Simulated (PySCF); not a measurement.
Gas-phase reaction: 2 SiF4.NH3 = 2 SiHF2 + 4 F + N2 + 2 H2

Energies from PySCF, thermal terms from the rigid-rotor harmonic-oscillator model, ideal gas at 1 bar. † marks an energy on the PBE0/def2-TZVP geometry and frequencies; other levels use their own. 6-31G* has spherical d functions here. Open shells (unrestricted): SiHF2 (multiplicity 2), F (multiplicity 2, electronic degeneracy 6); the rest are closed-shell singlets. Spin-orbit splitting is ignored; it lowers the true energy and changes the entropy of F. B3LYP is the form with VWN-RPA correlation. Adducts (SiF4.NH3) have no counterpoise correction, and HF, PBE, BLYP, B3LYP and PBE0 lack dispersion. SiF4.NH3, SiHF2: computed as isolated molecules; such fragments, hydroxides, amides, oligomers or adducts are transient or little studied in the gas. The harmonic model lacks anharmonicity and excited electronic states, which grow with temperature; levels with a mode under 35 cm⁻¹ are left out. Internal rotation in SiF4.NH3 is treated as a harmonic vibration of one conformer, which makes the entropy rough.

| level | ΔE electronic, kJ | ΔH°(298 K), kJ | ΔS°(298 K), J/K | ΔG°(1000 K), kJ |
|---|---|---|---|---|
| B3LYP/def2-TZVP† | 2486 | 2380 | 958 | 1412 |
| BLYP/def2-TZVP† | 2448 | 2341 | 958 | 1374 |
| HF/6-31G* | 1929 | 1815 | 959 | 845 |
| PBE/def2-TZVP† | 2575 | 2469 | 958 | 1501 |
| PBE0/def2-TZVP | 2545 | 2439 | 958 | 1471 |
| ωB97M-V/def2-TZVP† | 2603 | 2497 | 958 | 1529 |
ΔH° is lowest at HF/6-31G* and highest at ωB97M-V/def2-TZVP†. No reference value is set beside these.
